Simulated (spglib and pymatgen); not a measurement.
# VInO$_{4}$ in P2/c

Space group P2/c (No. 13); a = 4.7954 Å, b = 5.7196 Å, c = 5.0291 Å, α = 90.00°, β = 92.61°, γ = 90.00°

```json
[
 {"atom": "V", "site": "2e", "symmetry": "2", "x": "0.0000", "y": "0.1746", "z": "0.7500"},
 {"atom": "In", "site": "2f", "symmetry": "2", "x": "0.5000", "y": "0.3028", "z": "0.2500"},
 {"atom": "O", "site": "4g", "symmetry": "1", "x": "0.2101", "y": "0.0956", "z": "0.4530"},
 {"atom": "O", "site": "4g", "symmetry": "1", "x": "0.2497", "y": "0.6245", "z": "0.3880"}
]
```

Q: List all atoms of the conventional cell.

A: 12 atoms, in fractional coordinates:

```json
[
 {"atom": "V", "x": "0.0000", "y": "0.1746", "z": "0.7500"},
 {"atom": "V", "x": "0.0000", "y": "0.8254", "z": "0.2500"},
 {"atom": "In", "x": "0.5000", "y": "0.3028", "z": "0.2500"},
 {"atom": "In", "x": "0.5000", "y": "0.6972", "z": "0.7500"},
 {"atom": "O", "x": "0.2101", "y": "0.0956", "z": "0.4530"},
 {"atom": "O", "x": "0.2101", "y": "0.9044", "z": "0.9530"},
 {"atom": "O", "x": "0.7899", "y": "0.0956", "z": "0.0470"},
 {"atom": "O", "x": "0.7899", "y": "0.9044", "z": "0.5470"},
 {"atom": "O", "x": "0.2497", "y": "0.3755", "z": "0.8880"},
 {"atom": "O", "x": "0.2497", "y": "0.6245", "z": "0.3880"},
 {"atom": "O", "x": "0.7503", "y": "0.3755", "z": "0.6120"},
 {"atom": "O", "x": "0.7503", "y": "0.6245", "z": "0.1120"}
]
```

Structure: Materials Project mp-1102003, relaxed with DFT. (spglib and pymatgen; tolerance 0.01 Å.)
